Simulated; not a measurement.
## Preparing SnO2 (P4_2/mnm) as a host crystal

Before any defect goes in: SnO2 (P4_2/mnm) at rest, and how it screens a charge.

Calculated with an electronic-structure code; plane-wave PAW DFT, PBEsol; relaxation of the host's cell and atoms; PAW set soft_1, in the first sound run; inputs show where later runs differ.

Report form: the programs' logs are mostly left out.

## (1) Set-up

Symmetry: P4_2/mnm, No. 136, tetragonal system. Conventional cell: a = 4.765 Å, b = 4.765 Å, c = 3.207 Å, α = 90.00°, β = 90.00°, γ = 90.00°. Nearest to Sn lie 6 O at 2.06 to 2.07 Å. Nearest to O lie 3 Sn at 2.06 to 2.07 Å. Farther neighbours and most contacts between anions are not listed.

## (2) Host cell relaxation

Lattice and positions are set free, within the symmetry that the program keeps.

File cell/input.yaml:

```yaml
crystal:
  lattice:
    - [4.764818, 0.0, 0.0]
    - [0.0, 4.764818, 0.0]
    - [0.0, 0.0, 3.2074998]
  atoms:
    - { symbol: Sn, position: [0.5, 0.5, 0.5] }
    - { symbol: Sn, position: [0.0, 0.0, 0.0] }
    - { symbol: O, position: [0.1940277, 0.8059723, 0.5] }
    - { symbol: O, position: [0.8059723, 0.1940277, 0.5] }
    - { symbol: O, position: [0.3059723, 0.3059723, 0.0] }
    - { symbol: O, position: [0.6940277, 0.6940277, 0.0] }
basis:
  ecutwfc: 420
  xc_grid: 2
hamiltonian:
  xc: pbesol
  pseudopotentials: { kind: paw, paw: { folder: soft_1 }, xc_functional: pbe }
kpoints:
  mp_grid: { grid: [6, 6, 9] }
scf:
  occupations: { method: fixed }
  max_iter: 100
relax:
  f_tol: 0.005
  max_steps: 60
  cell: {}
output:
  forces: true
  stress: true
checkpoint:
  write: "../cell.run"
  compress: false
  write_wavefunctions: false
  write_every: 100000
```

Command:

```
> dft run input.yaml --threads 32 --pin off --max-ram 84787MiB --backend cuda --events-out ev --progress --plain --runs-dir out --max-vram 78GiB
```

Elapsed: 2.5 s, on 1 × NVIDIA GB200 with 32 threads of Arm Neoverse V2, shared host; peak memory 0.98 GiB; 8.9 s of CPU time.

Relaxation path:

| step | energy less that of the first step (eV) | largest force component (eV/Å) | pressure (GPa) | volume (Å³) |
| --- | --- | --- | --- | --- |
| 1 | 0.0000 | 0.0259 | 0.51 | 72.82 |
| 2 | 0.0000 | 0.0056 | 0.02 | 72.99 |
| 3 | 0.0000 | 0.0046 | 0.00 | 73.01 |
| 4 | 0.0000 | 0.0027 | 0.00 | 73.01 |
| 5* | -0.0005 | 0.0027 | 0.01 | 73.01 |

Relaxation steps marked * repeat the geometry before them on a plane-wave basis chosen anew for their cell, so energy and pressure can jump there.

The run keeps the 16 symmetry operations that it works with, so distortions that break them were not tested.

```
conventional cell, symmetrised  before  after  change
                         a (Å)   4.765  4.768  +0.1 %
                         b (Å)   4.765  4.768  +0.1 %
                         c (Å)   3.207  3.212  +0.1 %
              volume (Å³/atom)   12.14  12.17  +0.3 %
```

This step gave:

```
pressure : 0.01068 GPa
```

The cell grew by 0.3 % in volume.

## (3) Dielectric tensors of the host

The response to a uniform electric field gives the electronic dielectric tensor.

This step: plane-wave PAW DFPT, PBEsol; dielectric tensors, Born charges and zone-centre modes of the host; PAW set soft_1.

File eps/input.yaml:

```yaml
crystal:
  lattice:
    - [4.7678118222, 0.0, 0.0]
    - [0.0, 4.7678118222, 0.0]
    - [0.0, 0.0, 3.2119026566]
  atoms:
    - { symbol: Sn, position: [0.5, 0.5, 0.5] }
    - { symbol: Sn, position: [0.0, 0.0, 0.0] }
    - { symbol: O, position: [0.193727843, 0.806272157, 0.5] }
    - { symbol: O, position: [0.806272157, 0.193727843, 0.5] }
    - { symbol: O, position: [0.306272157, 0.306272157, 0.0] }
    - { symbol: O, position: [0.693727843, 0.693727843, 0.0] }
basis:
  ecutwfc: 420
hamiltonian:
  xc: pbesol
  pseudopotentials: { kind: paw, paw: { folder: soft_1 }, xc_functional: pbe }
kpoints:
  mp_grid: { grid: [5, 5, 7] }
scf:
  occupations: { method: fixed }
  max_iter: 100
phonons:
  method: dfpt
  dielectric: true
  rigid_motions: translations
```

The job ended after 9.2 s (1 × NVIDIA GB200 with 32 threads; peak memory 1.9 GiB; 77 s of CPU time).

Electronic dielectric tensor:

```
4.60 0.00 0.00
0.00 4.60 0.00
0.00 0.00 4.91
```

Static dielectric tensor:

```
13.48  0.00  0.00
 0.00 13.48  0.00
 0.00  0.00 10.42
```

The principal values of the electronic dielectric tensor are 4.60, 4.60 and 4.91. The principal values of the static dielectric tensor are 10.42, 13.48 and 13.48.

## (4) Defect free supercell relaxed in its symmetry

This cell, the one that will hold the defects, is built from the relaxed host. Its coarser k-points can move the atoms a little, so it is relaxed from the symmetric sites, as the reference for the test of stability.

This step: plane-wave PAW DFT, PBEsol; relaxation of the defect-free supercell in its symmetry; PAW set soft_1.

System of this step: SnO2 (P4_2/mnm). The cell holds 96 atoms: 32 Sn and 64 O. Its edges and angles: a = 11.498 Å, b = 11.498 Å, c = 13.485 Å, α = 54.1°, β = 54.1°, γ = 71.8°.

File pristine.symmetric/input.yaml:

```yaml
crystal:
  lattice:
    - [0.0, 9.5356236445, 6.4238053132]
    - [9.5356236445, 0.0, 6.4238053132]
    - [9.5356236445, 9.5356236445, 0.0]
  atoms:
    - { symbol: Sn, position: [0.125, 0.125, 0.125] }
    - { symbol: Sn, position: [0.375, 0.375, 0.375] }
    - { symbol: Sn, position: [0.0, 0.0, 0.0] }
    - { symbol: Sn, position: [0.25, 0.25, 0.25] }
    - { symbol: O, position: [0.0281360785, 0.2218639215, 0.375] }
    - { symbol: O, position: [0.2781360785, 0.4718639215, 0.125] }
    - { symbol: O, position: [0.2218639215, 0.0281360785, 0.375] }
    - { symbol: O, position: [0.4718639215, 0.2781360785, 0.125] }
    - { symbol: O, position: [0.0, 0.0, 0.1531360785] }
    - { symbol: O, position: [0.25, 0.25, 0.4031360785] }
    - { symbol: O, position: [0.0, 0.0, 0.3468639215] }
    - { symbol: O, position: [0.25, 0.25, 0.0968639215] }
    - { symbol: Sn, position: [0.125, 0.125, 0.625] }
    - { symbol: Sn, position: [0.375, 0.375, 0.875] }
    - { symbol: Sn, position: [0.0, 0.0, 0.5] }
    - { symbol: Sn, position: [0.25, 0.25, 0.75] }
    - { symbol: O, position: [0.0281360785, 0.2218639215, 0.875] }
    - { symbol: O, position: [0.2781360785, 0.4718639215, 0.625] }
    - { symbol: O, position: [0.2218639215, 0.0281360785, 0.875] }
    - { symbol: O, position: [0.4718639215, 0.2781360785, 0.625] }
    - { symbol: O, position: [0.0, 0.0, 0.6531360785] }
    - { symbol: O, position: [0.25, 0.25, 0.9031360785] }
    - { symbol: O, position: [0.0, 0.0, 0.8468639215] }
    - { symbol: O, position: [0.25, 0.25, 0.5968639215] }
    - { symbol: Sn, position: [0.125, 0.625, 0.125] }
    - { symbol: Sn, position: [0.375, 0.875, 0.375] }
    - { symbol: Sn, position: [0.0, 0.5, 0.0] }
    - { symbol: Sn, position: [0.25, 0.75, 0.25] }
    - { symbol: O, position: [0.0281360785, 0.7218639215, 0.375] }
    - { symbol: O, position: [0.2781360785, 0.9718639215, 0.125] }
[... 60 atom lines left out ...]
    - { symbol: O, position: [0.7218639215, 0.5281360785, 0.875] }
    - { symbol: O, position: [0.9718639215, 0.7781360785, 0.625] }
    - { symbol: O, position: [0.5, 0.5, 0.6531360785] }
    - { symbol: O, position: [0.75, 0.75, 0.9031360785] }
    - { symbol: O, position: [0.5, 0.5, 0.8468639215] }
    - { symbol: O, position: [0.75, 0.75, 0.5968639215] }
basis:
  ecutwfc: 420
  xc_grid: 2
hamiltonian:
  xc: pbesol
  pseudopotentials: { kind: paw, paw: { folder: soft_1 }, xc_functional: pbe }
kpoints:
  mp_grid: { grid: [1, 1, 1] }
scf:
  occupations: { method: fermi_dirac, width: 0.01 }
  max_iter: 100
  lower_state_search: "off"
output:
  forces: true
relax:
  f_tol: 0.015
  max_steps: 60
  escape_saddle: false
checkpoint:
  write: "../pristine.symmetric.run"
  compress: false
  write_wavefunctions: false
  write_every: 100000
```

Wall time 2.3 s (1 × NVIDIA GB200 with 32 threads); peak memory 1.1 GiB.

No atom moved by 0.005 Å in the relaxation.

## (5) Defect free supercell relaxed from displaced atoms

This step: plane-wave PAW DFT, PBEsol; relaxation of the defect-free supercell from random displacements, a test of the host's stability; PAW set soft_1.

pristine.rattled/input.yaml, as its differences from pristine.symmetric/input.yaml of step 4:

```diff
@@ -59,6 +59,6 @@
   f_tol: 0.015
-  max_steps: 60
-  escape_saddle: false
+  max_steps: 120
+  random_displacement: { amplitude: 0.06, seed: 4490 }
 checkpoint:
-  write: "../pristine.symmetric.run"
+  write: "../pristine.rattled.run"
   compress: false
```

Run time: 3.1 s. Hardware: 1 × NVIDIA GB200 with 32 threads; peak memory 1.2 GiB; 11 s of CPU time.

The steps of the relaxation:

| step | energy less that of the first step (eV) | largest force component (eV/Å) |
| --- | --- | --- |
| 1 | 0.0000 | 2.3222 |
| 2 | -2.3527 | 0.8964 |
| 3 | -2.8490 | 0.0126 |
| 4 | -2.8490 | 0.0124 |

The relaxation ends 30 meV an atom lower than the displaced start, with a largest force component of 0.012 eV/Å.

## (6) Host on a dense mesh

This step: plane-wave PAW DFT, PBEsol; single point of the defect-free host, a test of the k-point sampling; PAW set soft_1.

System of this step: SnO2 (P4_2/mnm). Symmetry: P4_2/mnm, No. 136, tetragonal system. Conventional cell: a = 4.768 Å, b = 4.768 Å, c = 3.212 Å, α = 90.00°, β = 90.00°, γ = 90.00°. Sn has 6 O at 2.07 Å nearest. Nearest to O lie 3 Sn at 2.07 Å. Farther neighbours and most contacts between anions are not listed.

dense/input.yaml, as its differences from eps/input.yaml of step 3:

```diff
@@ -14,2 +14,3 @@
   ecutwfc: 420
+  xc_grid: 2
 hamiltonian:
@@ -18,9 +19,11 @@
 kpoints:
-  mp_grid: { grid: [5, 5, 7] }
+  mp_grid: { grid: [6, 6, 9] }
 scf:
-  occupations: { method: fixed }
+  occupations: { method: fermi_dirac, width: 0.01 }
   max_iter: 100
-phonons:
-  method: dfpt
-  dielectric: true
-  rigid_motions: translations
+  lower_state_search: "off"
+checkpoint:
+  write: "../dense.run"
+  compress: false
+  write_wavefunctions: false
+  write_every: 100000
```

Elapsed: 1.1 s, on 1 × NVIDIA GB200 with 32 threads; peak memory 0.97 GiB; 2.5 s of CPU time.

## (7) Defect free supercell at the zone centre

The supercell is run at the zone centre, to see how far that sampling misses the dense mesh.

System of this step: SnO2 (P4_2/mnm). The cell holds 96 atoms: 32 Sn and 64 O. Its edges and angles: a = 11.498 Å, b = 11.498 Å, c = 13.485 Å, α = 54.1°, β = 54.1°, γ = 71.8°.

pristine.sampling_gamma/input.yaml, as its differences from pristine.rattled/input.yaml of step 5:

```diff
@@ -55,10 +55,4 @@
   lower_state_search: "off"
-output:
-  forces: true
-relax:
-  f_tol: 0.015
-  max_steps: 120
-  random_displacement: { amplitude: 0.06, seed: 4490 }
 checkpoint:
-  write: "../pristine.rattled.run"
+  write: "../pristine.sampling_gamma.run"
   compress: false
```

It took 1.4 s on 1 × NVIDIA GB200 with 32 threads; peak memory 1.3 GiB.

## (8) Defect free supercell at the quarter point

The supercell is run at one point off the zone centre, to see how far that sampling misses the dense mesh.

pristine.sampling_quarter/input.yaml, as its differences from pristine.sampling_gamma/input.yaml of step 7:

```diff
@@ -50,3 +50,3 @@
 kpoints:
-  mp_grid: { grid: [1, 1, 1] }
+  mp_grid: { grid: [1, 1, 1], shift: [0.25, 0.25, 0.25] }
 scf:
@@ -56,3 +56,3 @@
 checkpoint:
-  write: "../pristine.sampling_gamma.run"
+  write: "../pristine.sampling_quarter.run"
   compress: false
```

It took 1.3 s on 1 × NVIDIA GB200 with 32 threads; peak memory 1.4 GiB; 3.6 s of CPU time.

## (9) What came out

```yaml
primitive_cell_vectors_lengths: 4.768, 4.768, 3.212 Å
electronic_dielectric_constant: principal values (4.60, 4.60, 4.91)
static_dielectric_constant: principal values (10.42, 13.48, 13.48)
gap_on_the_k_mesh_of_the_response_run_pbesol: 0.92 eV
supercell_relaxed_in_its_symmetry_less_the_displaced_and_relaxed_one: 0.000 eV
energy_an_atom_at_the_zone_centre_alone_less_that_on_the_dense_mesh: 0.012 eV
energy_an_atom_at_one_point_at_less_that_on_the_dense_mesh: 0.005 eV
```

What this shows: Step 5: The energy fell by 2.849 eV from the randomly displaced start; the atoms end within 0.005 Å of the sites as typed, once the mean shift is taken out. The displaced cell ends within 0.01 eV of the symmetric one relaxed in its symmetry, so no lower structure shows in this supercell. The k-mesh can miss the band edges, so this gap is an upper bound at this level. All at zero temperature.

[Logs are printed without paths, hosts, clocks, repeated set-up lines and the standing remarks that a program may print on its own settings, such as how far it seeks lower states.]

[Hosts, paths, dates, database ids (printed as entryN), source tags and the programs' standing remarks are cut or masked in the printed files.]

[Runs of the host that timed out are not shown.]

[For some hosts the program warned that the k-mesh of the response run may be too coarse for force constants and the static dielectric constant; such warnings are not always shown.]

[The program warned that the k-mesh of a response run behind this text may be too coarse: force constants, and the static dielectric constant and all else formed from them, are not shown converged.]
